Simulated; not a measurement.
**The 2H-TaOS monolayer under a gate**

Aim: charge, voltage and capacitance of the 2H-TaOS monolayer in a field-effect set-up.

Method: plane-wave DFT, PBE-D3(BJ), built-in PAW, in the first sound run; inputs show where later runs differ.

**1. Set-up**

The cell holds 3 atoms: 1 S, 1 Ta and 1 O. Cell: a = 3.182 Å, b = 3.182 Å, c = 37.168 Å, α = 90.0°, β = 90.0°, γ = 120.0°. Vacuum lies along c.

**2. Relaxation**

The starting cell is a guess, so the in-plane lattice and the atoms are relaxed first, with the slab cut off from its images along the normal.

Input file input.yaml:

```yaml
crystal:
  lattice:
    - [3.18206, 0.0, 0.0]
    - [-1.59103, 2.7557447964, 0.0]
    - [0.0, 0.0, 37.1681768083]
  atoms:
    - { symbol: S, position: [0.3333333333, 0.6666666667, 0.4587257559] }
    - { symbol: Ta, position: [0.0, 0.0, 0.5082248511], spin: 1.0 }
    - { symbol: O, position: [0.3333333333, 0.6666666667, 0.5412742441] }
  periodic: [true, true, false]
magnetization:
  spin_polarized: true
kpoints:
  mp_grid: { grid: [12, 12, 1] }
hamiltonian:
  xc: pbe
  dispersion: d3bj
scf:
  occupations: { method: fermi_dirac, width: 0.05 }
  convergence: { dr2_threshold: 1.0e-09 }
relax:
  f_tol: 0.004
  max_steps: 90
  cell: {}
output:
  write_potential: true
  write_density: true
  volumetric_format: npy
```

Launch:

```sh
> dft run input.yaml --threads 4 --pin off --max-ram 12288MiB --backend cpu --events-out ev --progress --plain --runs-dir out
```

Numbers of over 12 decimals in the logs are rounded to 6 here.

Output:

```text
Warning: relax.cell: scf.convergence.dr2_threshold = 1e-9 eV is looser than the 1.75667431572e-10 eV advised for a relaxation that steers and ends on the stress (1e-10 eV for each atom of the cell: 3, times the square of relax.cell.stress_2d_tol = 0.05 N/m over 13.1 Å (the atoms' height at the walk's start and 5 Å past either face), 3.826e-2 GPa, over a crystal's default 0.05). What an SCF threshold leaves in a stress goes as its square root, and in the free energy as the threshold itself, and one threshold admits the most on a small cell: [figures from the program's tests cut] Set scf.convergence.dr2_threshold to 1.75667431572e-10 eV or tighter. [rest of the remark cut]
Engine: dft, aarch64-unknown-linux-gnu
Pseudopotentials: kind: paw
Pseudopotential: S, paw, valence charge 6, recommended cutoff 420 eV (normal), S.paw
Pseudopotential: Ta, paw, valence charge 13, recommended cutoff 420 eV (normal), Ta.paw
Pseudopotential: O, paw, valence charge 6, recommended cutoff 420 eV (normal), O.paw
Functional definition: PBE
  parameter kappa = 0.804
  parameter beta = 0.066725
  exchange = pbe_x(kappa = kappa, mu = beta*pi^2/3)
  correlation = pbe_c(beta = beta)
Crystal: 3 atoms, lattice volume = 325.926 Å³
Basis set: ecut = 420 eV, 6413 PW (Γ), exchange–correlation on 48×48×500 points (8 copies of the dense FFT grid, shifted against one another)
Bands: 17, of which v1, the nominal top of the filled ones, is band 13 counted from 1 (12 counted from 0)
Symmetry: 6 space group operations
Space group: P3m1 (ITA 156), of the structure as read, at distance tolerance 6.9e-5 Å
Magnetic group: BNS 156.49 (UNI 1279), of the structure as read, at distance tolerance 6.9e-5 Å
k-points: 19 of 144 (time reversal used)
Non-local potential: S, projectors of the file, l = 0: 2, l = 1: 2, l = 2: 2
Non-local potential: Ta, projectors of the file, l = 0: 3, l = 1: 2, l = 2: 2, l = 3: 1
Non-local potential: O, projectors of the file, l = 0: 2, l = 1: 2, l = 2: 1
PAW form: soft (Blöchl's): semilocal exchange-correlation on the pseudo side does not see the compensation charge
PAW one-centre angular grid: S, 110 points (default); XC on 64 Gauss nodes
PAW one-centre angular grid: Ta, 590 points (default); XC on 64 Gauss nodes
PAW one-centre angular grid: O, 110 points (default); XC on 64 Gauss nodes
Initial density: superposition of atomic densities (neutral atoms: chi_scale 0, normalization atom)
Starting moments: Σ|m| = 1 μB on 1 of 3 sites
Initial wavefunctions: pseudopotential atomic-orbital guess
Functional: x = pbe(κ = 0.804, μ = 0.219515), c = pbe(β = 0.066725)
SCF iter   1: F=—  HF=-11405.838777 eV  |F-HF|=—  |Δ(HF+E_count)|=         —  Δρ=2.21e-2 (↑2.21e-2 ↓2.04e-2)  dr2=7.64e0  dr2_m=3.53e-2  M=0.766 μB ∫|m|=0.808 μB  β_m=0.30  ethr=3.10e-3  ⟨swp⟩=14.5  Hψ=6040  notcnv=0
Mixer restart at iter 1: flushing history
preconditioner: auto → LDOS  [metal: Δε(μ)=0.070 eV  Ē_g=8.615 eV  σ=0.050 eV  W_gap=0.33  n_scr=20 (ndim 8)  ℏωp=8.0 eV  f_vac=0.813  D(μ)=1.68/eV (n_scr^D=10)]
spin=Collinear: LDOS preconditioning applied to the charge; magnetization (m = ρ↑ − ρ↓) channel mixes plain (no charge-response kernel on spin).
SCF iter   2: F=—  HF=-11404.751724 eV  |F-HF|=—  |Δ(HF+E_count)|=    1.09e0  Δρ=1.31e-2 (↑1.31e-2 ↓1.19e-2)  dr2=2.97e0  dr2_m=1.75e-2  M=0.772 μB ∫|m|=0.807 μB  β_m=0.51  ethr=3.10e-3  ⟨swp⟩=3.4  Hψ=1728  notcnv=0
SCF iter   3: F=—  HF=-11404.208541 eV  |F-HF|=—  |Δ(HF+E_count)|=   5.43e-1  Δρ=2.72e-3 (↑2.44e-3 ↓2.72e-3)  dr2=5.23e-2  dr2_m=2.33e-3  M=0.752 μB ∫|m|=0.776 μB  β_m=0.60  ethr=3.10e-3  ⟨swp⟩=4.2  Hψ=1614  notcnv=0
SCF iter   4: F=—  HF=-11404.225589 eV  |F-HF|=—  |Δ(HF+E_count)|=         —  Δρ=1.15e-3 (↑1.15e-3 ↓9.51e-4)  dr2=6.80e-3  dr2_m=1.54e-3  M=0.733 μB ∫|m|=0.746 μB  β_m=0.60  ethr=2.09e-4  ⟨swp⟩=3.7  Hψ=1872  notcnv=0
SCF iter   5: F=—  HF=-11404.227411 eV  |F-HF|=—  |Δ(HF+E_count)|=   1.82e-3  Δρ=4.99e-4 (↑4.79e-4 ↓4.99e-4)  dr2=9.06e-4  dr2_m=4.60e-4  M=0.734 μB ∫|m|=0.746 μB  β_m=0.80  ethr=2.72e-5  ⟨swp⟩=3.2  Hψ=1252  notcnv=0
SCF iter   6: F=—  HF=-11404.228478 eV  |F-HF|=—  |Δ(HF+E_count)|=   1.07e-3  Δρ=1.35e-4 (↑1.35e-4 ↓1.05e-4)  dr2=6.00e-5  dr2_m=2.40e-5  M=0.737 μB ∫|m|=0.748 μB  β_m=0.82  ethr=3.62e-6  ⟨swp⟩=3.4  Hψ=1364  notcnv=0
SCF iter   7: F=—  HF=-11404.228593 eV  |F-HF|=—  |Δ(HF+E_count)|=   1.16e-4  Δρ=4.45e-5 (↑3.52e-5 ↓4.45e-5)  dr2=1.01e-5  dr2_m=2.57e-6  M=0.738 μB ∫|m|=0.749 μB  β_m=0.84  ethr=2.40e-7  ⟨swp⟩=3.5  Hψ=1500  notcnv=0
SCF iter   8: F=—  HF=-11404.228619 eV  |F-HF|=—  |Δ(HF+E_count)|=   2.58e-5  Δρ=9.74e-6 (↑9.74e-6 ↓7.84e-6)  dr2=6.99e-7  dr2_m=1.49e-7  M=0.738 μB ∫|m|=0.749 μB  β_m=0.86  ethr=4.05e-8  ⟨swp⟩=3.2  Hψ=1270  notcnv=0
SCF iter   9: F=—  HF=-11404.228621 eV  |F-HF|=—  |Δ(HF+E_count)|=   1.83e-6  Δρ=4.10e-6 (↑3.44e-6 ↓4.10e-6)  dr2=3.91e-7  dr2_m=2.40e-8  M=0.739 μB ∫|m|=0.749 μB  β_m=0.75  ethr=2.80e-9  ⟨swp⟩=3.6  Hψ=1434  notcnv=0
SCF iter  10: F=—  HF=-11404.228621 eV  |F-HF|=—  |Δ(HF+E_count)|=   5.08e-8  Δρ=2.02e-6 (↑1.57e-6 ↓2.02e-6)  dr2=1.19e-8  dr2_m=7.91e-9  M=0.739 μB ∫|m|=0.749 μB  β_m=0.86  ethr=1.56e-9  ⟨swp⟩=2.4  Hψ=964  notcnv=0
SCF iter  11: F=—  HF=-11404.228621 eV  |F-HF|=—  |Δ(HF+E_count)|=   2.10e-7  Δρ=5.39e-7 (↑5.11e-7 ↓5.39e-7)  dr2=7.34e-10  dr2_m=6.60e-10  M=0.739 μB ∫|m|=0.750 μB  β_m=0.89  ethr=4.78e-11  ⟨swp⟩=3.6  Hψ=1540  notcnv=0
SCF iter  12: F=-11404.228621 eV  HF=-11404.228621 eV  |F-HF|=4.12e-9  |Δ(HF+E_count)|=   7.47e-9  Δρ=1.89e-7 (↑1.47e-7 ↓1.89e-7)  dr2=2.56e-10  dr2_m=4.81e-11  M=0.739 μB ∫|m|=0.750 μB  ethr=2.94e-12  ⟨swp⟩=9.5  Hψ=5466  notcnv=0
SCF 1 converged in 12 iterations: F = -11404.228621 eV  dr2 = 2.56e-10
  greatest PAW one-centre occupation: 0.999 electrons in one spin orbital (limit 2), on the Ta atom at site 1 (counted from 0), in its partial waves of l = 0
relax step   1: F+E_penalty+E_count = -11404.22862105 eV  Δ(F+E_penalty+E_count) = +0.000e0 eV  max|allowed force component| = 2.957e0 eV/Å  Δτ_max = 0.0000 Å  P = -7.258 N/m  Ω = 325.926 Å³  fix = [c, alpha, beta]  reactions: c -0.000 N/m  (12 SCF iters, accepted)
Crystal: 3 atoms, lattice volume = 323.775 Å³
Basis set: ecut = 420 eV, 6317 PW (Γ), exchange–correlation on 48×48×500 points (8 copies of the dense FFT grid, shifted against one another)
Initial density: handed on by an earlier stage of this run
Starting moments: Σ|m| = 1 μB on 1 of 3 sites; this step starts from the density that it was given
Initial wavefunctions: those handed on with the density
[...]
SCF iter   9: F=-11404.815973 eV  HF=-11404.815973 eV  |F-HF|=6.11e-9  |Δ(HF+E_count)|=   2.22e-8  Δρ=8.46e-8 (↑7.74e-8 ↓8.46e-8)  dr2=4.21e-11  dr2_m=7.15e-12  M=0.586 μB ∫|m|=0.594 μB  ethr=1.25e-12  ⟨swp⟩=8.7  Hψ=5276  notcnv=0
SCF 3 converged in 9 iterations: F = -11404.815973 eV  dr2 = 4.21e-11
relax step   3: F+E_penalty+E_count = -11404.81597309 eV  Δ(F+E_penalty+E_count) = -3.230e-2 eV  max|allowed force component| = 7.956e-2 eV/Å  Δτ_max = 0.0353 Å  P = +0.128 N/m  Ω = 315.614 Å³  energy of the carried Pulay correction = +2.712e-3 eV  fix = [c, alpha, beta]  reactions: c +0.000 N/m  (9 SCF iters, accepted)
[...]
relax step   4: F+E_penalty+E_count = -11404.81620719 eV  Δ(F+E_penalty+E_count) = -2.341e-4 eV  max|allowed force component| = 5.281e-3 eV/Å  Δτ_max = 0.0048 Å  P = +0.024 N/m  Ω = 316.274 Å³  energy of the carried Pulay correction = +2.535e-3 eV  fix = [c, alpha, beta]  reactions: c +0.000 N/m  (7 SCF iters, accepted)
[...]
relax step   5: F+E_penalty+E_count = -11404.81619305 eV  Δ(F+E_penalty+E_count) = +1.414e-5 eV  max|allowed force component| = 9.627e-4 eV/Å  Δτ_max = 0.0002 Å  P = -0.006 N/m  Ω = 316.333 Å³  energy of the carried Pulay correction = +2.520e-3 eV  fix = [c, alpha, beta]  reactions: c -0.000 N/m  (6 SCF iters, accepted)
[...]
relax step   6: F+E_penalty+E_count = -11404.81415479 eV  Δ(F+E_penalty+E_count) = +2.038e-3 eV  max|allowed force component| = 1.294e-3 eV/Å  Δτ_max = 0.0000 Å  P = -0.060 N/m  Ω = 316.333 Å³  fix = [c, alpha, beta]  reactions: c -0.000 N/m  stress off target by 5.98e-2 N/m on what of the cell is left free  SCF on the basis re-selected at this cell (its energy is not comparable with the rows above)  (6 SCF iters)
[...]
relax step   7: F+E_penalty+E_count = -11404.81420419 eV  Δ(F+E_penalty+E_count) = -4.940e-5 eV  max|allowed force component| = 5.617e-4 eV/Å  Δτ_max = 0.0002 Å  P = -0.002 N/m  Ω = 316.176 Å³  energy of the carried Pulay correction = +4.141e-5 eV  fix = [c, alpha, beta]  reactions: c -0.000 N/m  (6 SCF iters, accepted)
iter 1 solved again at ethr=3.27e-7 eV; its pass at ethr=3.10e-3 eV (dr2=8.19e-5 eV) is discarded
SCF iter   1: F=—  HF=-11404.814275 eV  |F-HF|=—  |Δ(HF+E_count)|=         —  Δρ=6.40e-7 (↑6.40e-7 ↓6.29e-7)  dr2=3.23e-9  dr2_m=5.36e-11  M=0.582 μB ∫|m|=0.590 μB  β_m=0.65  ethr=3.27e-7  ⟨swp⟩=6.7  Hψ=9714  notcnv=0
eigensolver tolerance schedule: the retry pair's looser diagonalisation over-reported the residual by 25351.23 of it (diagonalisation noise at an unbounded share of the residual, at the tolerance the schedule requests for it); recorded, not acted on — ethr = c·dr2/N_el stays at c = 1.0e-1
preconditioner: auto → LDOS  [metal: Δε(μ)=0.076 eV  Ē_g=10.330 eV  σ=0.050 eV  W_gap=0.36  n_scr=18 (ndim 8)  ℏωp=8.6 eV  f_vac=0.828  D(μ)=1.97/eV (n_scr^D=12)]
spin=Collinear: LDOS preconditioning applied to the charge; magnetization (m = ρ↑ − ρ↓) channel mixes plain (no charge-response kernel on spin).
SCF iter   2: F=—  HF=-11404.814162 eV  |F-HF|=—  |Δ(HF+E_count)|=   1.13e-4  Δρ=3.86e-7 (↑3.86e-7 ↓3.78e-7)  dr2=3.63e-9  dr2_m=1.57e-11  M=0.582 μB ∫|m|=0.590 μB  β_m=0.30  ethr=1.29e-11  ⟨swp⟩=6.8  Hψ=2830  notcnv=0
SCF iter   3: F=—  HF=-11404.814162 eV  |F-HF|=—  |Δ(HF+E_count)|=  6.55e-10  Δρ=2.94e-7 (↑2.94e-7 ↓2.85e-7)  dr2=7.67e-10  dr2_m=9.97e-12  M=0.582 μB ∫|m|=0.590 μB  β_m=0.65  ethr=1.29e-11  ⟨swp⟩=2.6  Hψ=831  notcnv=0
SCF iter   4: F=-11404.814162 eV  HF=-11404.814162 eV  |F-HF|=7.17e-10  |Δ(HF+E_count)|=   2.18e-9  Δρ=1.40e-7 (↑1.33e-7 ↓1.40e-7)  dr2=3.10e-10  dr2_m=2.83e-12  M=0.582 μB ∫|m|=0.590 μB  ethr=3.07e-12  ⟨swp⟩=13.1  Hψ=6013  notcnv=0
SCF 8 converged in 4 iterations: F = -11404.814162 eV  dr2 = 3.10e-10
relax step   8: F+E_penalty+E_count = -11404.81416203 eV  Δ(F+E_penalty+E_count) = +4.217e-5 eV  max|allowed force component| = 5.653e-4 eV/Å  Δτ_max = 0.0000 Å  P = -0.003 N/m  Ω = 316.176 Å³  fix = [c, alpha, beta]  reactions: c -0.000 N/m  stress off target by 2.78e-3 N/m on what of the cell is left free  SCF on the basis re-selected at this cell (its energy is not comparable with the rows above)  (4 SCF iters)
basis re-selected at this cell: Δ(F+E_penalty+E_count) = +4.217e-5 eV, ΔP = -0.001 N/m vs the last step (what re-selecting the basis moved, of the pressure what is left beyond the Pulay correction that the steps carried, after the strain that the cell walked since its last selection, with what the two solves' SCF thresholds leave and, on support functions, any second-order correction that the steps lacked; it is no m [...]
WARN: The output density's exchange-correlation potential varies sharply where the density is thin. Do not read a vacuum level from v_tot or v_xc, or from such a field of the output density. On a cell that repeats whose density bears no net charge and no dipole along the vacuum's axis use v_es (v_loc + v_h of the components); under efield.dipole_correction with no amplitude use v_es + v_field, which holds any externa [...]
SCF converged after 4 iterations
Magnetization: 0.5816 μB (12.7908 up, 12.2092 down)
Absolute magnetization: 0.5897 μB (∫|ρ↑−ρ↓|, with the PAW one-centre terms)
Spin contamination: 0.0019 ħ² per cell (⟨S²⟩ above its minimum at these occupations)
Per-site moments (μB) at R_I (Å): [(0.015862, 1.014418), (0.178807, 0.868070), (0.062060, 0.868070)]
Free energy (F): -11404.814162 eV
Harris-Foulkes:  -11404.814162 eV  (|F-HF|=7.17e-10)
Internal energy: -11404.798162 eV  (E = F + TS)
E sigma→0 (E₀):  -11404.806162 eV
Entropy (-TS):   -0.016000 eV (-5.333 meV/atom)
Fermi energy:    -5.768168 eV
--- Per-component energies (eV) ---
  E_band       = -603.772657
  E_kinetic    = 648.105688
  E_local      = -54659.254047  (includes V_loc(G=0)·N_el)
  E_nonlocal   = 90.734555
  E_hartree    = 26928.068813
  E_xc         = -389.636654
  E_vxc        = -385.966239  (∫ρ·V_xc dr)
  E_paw        = -9154.829763  (= ΣΔE_a)
  E_vpaw       = -153.534428  (= ΣTr[D̂ρ^β])
  E_aug_tail   = 0.002611  (compensation charges beyond the density's cutoff)
  E_ewald      = 25132.660174
  E_disp       = -0.649538  (pairwise vdW)
  E_smearing   = -0.016000  (= −TS)
  E_closure    = -0.000000  (closes the sum)
  Σ components = -11404.814162   (vs F -11404.814162, Δ=0.00e0)
--- Forces (eV/Å), atoms counted from 1 ---
  atom   1  S      0.00000000     0.00000000    -0.00026284
  atom   2  Ta     0.00000000     0.00000000     0.00056723
  atom   3  O      0.00000000     0.00000000    -0.00029871
  max |Σ_I F_I| component: 5.69e-6 eV/Å
--- 2D stress c σ (N/m, compression-positive) ---
       -0.002781       0.000000      -0.000000
        0.000000      -0.002781      -0.000000
       -0.000000      -0.000000      -0.000000
  P = ½ c Tr σ = -0.0028 N/m
--- Band table (eV; the first three rows and the last of 38) ---
  k-point 0 ↑: bands = [... 9 lower, -8.4721, -7.1166, -7.1166, -4.6546, -2.3446, -2.3446, -2.2462, -2.2043]
  k-point 1 ↑: bands = [... 9 lower, -8.4194, -7.4387, -7.2113, -4.7764, -2.5692, -2.4289, -2.4047, -1.9515]
  k-point 2 ↑: bands = [... 9 lower, -8.6112, -7.8943, -7.4035, -5.2704, -2.7872, -2.4997, -2.2644, -1.4381]
  k-point 18 ↓: bands = [... 9 lower, -10.2056, -9.3330, -7.9406, -5.4116, -3.0426, -1.3994, -0.3497, -0.2102]
  the weakly bound empty levels are not read free of the cell's end (no_gap_told)
--- Relaxed structure (6 steps of the walk, 6 accepted, 2 SCFs on fresh bases) ---
  F+E_penalty+E_count = -11404.81416203 eV   max|allowed force component| = 5.653e-4 eV/Å   (the final SCF, on the basis selected at the relaxed cell)
  cell:  # Å, volume = 316.1763 Å³
    - [3.134106, 0, 0]
    - [-1.567053, 2.714215, 0]
    - [0, 0, 37.1681768083]
  atoms:
    - { symbol: S, position: [0.333333, 0.666667, 0.463235] }
    - { symbol: Ta, position: [-2.378141205793951e-19, -3.700743415524894e-17, 0.508041] }
    - { symbol: O, position: [0.333333, 0.666667, 0.536948] }
```

Run time: 54 s. Hardware: 4 threads of Arm Neoverse V1, shared host; peak memory 0.71 GiB.

Step by step:

```
step  energy less that of the first step (eV)  largest force component (eV/Å)  volume (Å³)
   1                                   0.0000                          2.9568       325.93
   2                                  -0.5551                          0.8266       323.77
   3                                  -0.5874                          0.0796       315.61
   4                                  -0.5876                          0.0053       316.27
   5                                  -0.5876                          0.0010       316.33
  6*                                  -0.5855                          0.0013       316.33
   7                                  -0.5856                          0.0006       316.18
  8*                                  -0.5855                          0.0006       316.18
```

Relaxation steps marked * repeat the geometry before them on a plane-wave basis chosen anew for their cell, so energy and pressure can jump there.

The run keeps the 6 symmetry operations that it works with, so distortions that break them were not tested.

```
cell as run  before  after  change
      a (Å)   3.182  3.134  -1.5 %
      b (Å)   3.182  3.134  -1.5 %
```

The atoms that moved most (Å, along periodic axes as changes of fractional coordinates times the final cell, across vacuum about the mean position):

```
atom     dx     dy      dz  length
  S1  0.000  0.000   0.168   0.168
  O3  0.000  0.000  -0.161   0.161
 Ta2  0.000  0.000  -0.007   0.007
```

The relaxed structure:

```xyz
3
Lattice="3.1341 0.0000 0.0000 -1.5671 2.7142 0.0000 0.0000 0.0000 37.1682" Properties=species:S:1:pos:R:3
S     0.0000    1.8095   17.2176
Ta    0.0000    0.0000   18.8830
O     0.0000    1.8095   19.9574
```

This step gave:

```
energy at zero smearing : -11404.8062 eV
total moment            : 0.5816 μB
site moments            : 0.01586, 0.1788, 0.06206 μB
```

Site moment by atom:

```
atom  site moment (μB)
  S1             0.016
 Ta2             0.179
  O3             0.062
```

The lattice constant a goes from 3.182 to 3.134 Å.

(Part 1 of 4 ends here.)

[Logs are printed without paths, hosts, clocks, repeated set-up lines and the standing remarks that a program may print on its own settings, such as how far it seeks lower states.]

[Hosts, paths, dates, database ids (printed as entryN), source tags and the programs' standing remarks are cut or masked in the printed files.]

[Maps of the electrostatic potential energy from the program leave out the sawtooth potential of an applied field or a dipole correction, so their vacuum need not be flat; planar profiles and work functions include it.]
